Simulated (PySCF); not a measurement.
Gas-phase reaction: vinylsilane + 2 H → ethylsilane

Method: PySCF energies plus ideal-gas RRHO corrections (1 bar). † marks an energy on the PBE0/def2-TZVP geometry and frequencies; other levels use their own. MP2 and CCSD(T) freeze the core. 6-31G* has spherical d functions here. Open shells (unrestricted): H (multiplicity 2); the rest are closed-shell singlets. B3LYP is the form with VWN-RPA correlation. MP2 isn't extrapolated to the basis-set limit; its ΔH°(298 K) is -533.7 kJ in def2-SVP and -545.7 kJ in def2-TZVPP. CCSD(T) isn't extrapolated to the basis-set limit; its ΔH°(298 K) is -547.3 kJ in def2-SVP and -560.1 kJ in def2-TZVPP. The harmonic model lacks anharmonicity and excited electronic states, which grow with temperature; levels with a mode under 35 cm⁻¹ are left out. Internal rotation in vinylsilane, ethylsilane is treated as a harmonic vibration of one conformer, which makes the entropy rough.

```tsv
level	ΔE electronic, kJ	ΔH°(298 K), kJ	ΔS°(298 K), J/K	ΔG°(1000 K), kJ
B3LYP/6-31G*	-620	-569	-217	-339
B3LYP/def2-TZVP†	-607	-558	-218	-327
CCSD(T)/def2-SVP†	-597	-547	-218	-317
CCSD(T)/def2-TZVPP†	-610	-560	-218	-329
M06-2X/def2-TZVP†	-611	-561	-218	-330
MP2/def2-TZVPP†	-595	-546	-218	-315
PBE/def2-SVP	-600	-552	-218	-321
PBE0/def2-TZVP	-609	-559	-218	-328
LDA/def2-TZVP†	-667	-617	-218	-386
ωB97M-V/def2-TZVP†	-615	-565	-218	-334
```
ΔH° is lowest at LDA/def2-TZVP† and highest at MP2/def2-TZVPP†. No reference value is set beside these.
